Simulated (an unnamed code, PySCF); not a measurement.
Isomers of C2H2: 1 is C#C, 2 is [C]=C; one conformer of each (the lowest of an xTB search), B3LYP-D3(BJ)/def2-TZVP minima.
Isomer 1 (charge 0, multiplicity 1):
```xyz
4

C      0.5860     0.0658    -0.1013
C     -0.5860    -0.0659     0.1013
H      1.6268     0.1827    -0.2812
H     -1.6268    -0.1827     0.2812
```
Isomer 2 (charge 0, multiplicity 1):
```xyz
4

C      1.242    -0.067    -0.032
C     -0.047     0.003     0.001
H     -0.648    -0.903     0.014
H     -0.546     0.968     0.017
```

No zero-point or thermal terms.

Frozen-core correlation. CBS: X⁻³ extrapolation of the correlation energy, Hartree–Fock from the larger set. Rows in 3-21G, 6-31G* carry no dispersion term and start afresh at each structure (6-31G* with six Cartesian d functions).

Run with the unnamed code with Gaussian orbitals; PySCF for 3-21G rows, 6-31G* rows. Values without a source in brackets are computed.

### Question
Predict the electronic energy of isomer 2 less that of isomer 1 from CCSD(T)/CBS(cc-pVTZ, cc-pVQZ).

### Answer
189 kJ/mol

### Question
What is the computed electronic energy of isomer 2 less that of isomer 1 (B3LYP/6-31G*)?

### Answer
173 kJ/mol

### Question
Give the electronic energy of isomer 2 less that of isomer 1 at the level HF/3-21G.

### Answer
161 kJ/mol
